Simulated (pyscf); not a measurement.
# Four-centre exchange: H₃Sn–SnH₃ + HBr → Br–SnH₂–SnH₃ + H₂

Gas phase, singlet surface, charge 0. Bonds broken: Sn1–H3, Br9–H10. Bonds formed: Sn1–Br9, H3–H10. PySCF, gas phase, ωB97X-D3(BJ)/def2-SVP geometries.

Transition state (Å):

```xyz
10

Sn     0.1598     0.3027    -0.5011
Sn     0.4339    -2.0453     0.8928
H     -0.9235     0.8888     1.0662
H     -0.8350     0.1162    -1.8608
H      1.6614     1.0698    -0.6848
H      1.4370    -3.1288     0.0316
H     -1.0979    -2.7615     1.1224
H      1.1369    -1.7221     2.4138
Br    -0.8404     3.1035    -0.5172
H     -1.0119     1.7230     0.6755
```

One imaginary mode, 1031i cm⁻¹; descent along it reached the two sides named.

```
bond     change  reactant side (Å)  saddle  product side
-------  ------  -----------------  ------  ------------
Sn1–H3   breaks              1.712   1.993           4.6
Br9–H10  breaks              1.419   1.832           3.1
Sn1–Br9   forms                3.9     3.0         2.497
H3–H10    forms                2.8   0.925         0.761
```

Electronic energies relative to the separated reactants (kcal/mol):

```csv
level,barrier,reaction energy,reverse barrier
ωB97X-D3(BJ)/def2-TZVP,25.2,-25.6,50.9
PBE/def2-TZVP,20.7,-20.0,40.8
r²SCAN/def2-TZVP,21.8,-21.8,43.6
B3LYP-D3(BJ)/def2-TZVP,23.6,-22.0,45.6
PBE0-D3(BJ)/def2-TZVP,22.7,-21.1,43.8
M06-2X/def2-TZVP,21.9,-25.9,47.8
ωB97M-D3(BJ)/def2-TZVP,28.6,-19.5,48.1
HF/def2-TZVP,40.2,-19.9,60.0
```

With ωB97M-D3(BJ)/def2-TZVP energies and thermal terms (ideal gas, 1 atm, RRHO with modes under 100 cm⁻¹ raised to 100, one conformer, R ln 2 for chiral ones without a mode under 150 cm⁻¹), in kcal/mol:

```json
[
 {"T (K)": "298", "ΔH‡": "28.1", "ΔG‡": "37.0", "ΔH": "-19.8", "ΔG": "-18.8"},
 {"T (K)": "600", "ΔH‡": "28.1", "ΔG‡": "46.0", "ΔH": "-19.0", "ΔG": "-18.1"},
 {"T (K)": "900", "ΔH‡": "28.5", "ΔG‡": "54.8", "ΔH": "-18.6", "ΔG": "-17.7"},
 {"T (K)": "1200", "ΔH‡": "28.9", "ΔG‡": "63.5", "ΔH": "-18.5", "ΔG": "-17.5"}
]
```

This is the saddle that the search found; another between the same sides may lie lower. Elements up to Kr have no core potential and no relativistic terms here. Elements past Kr carry the def2 core potentials, without spin-orbit coupling.
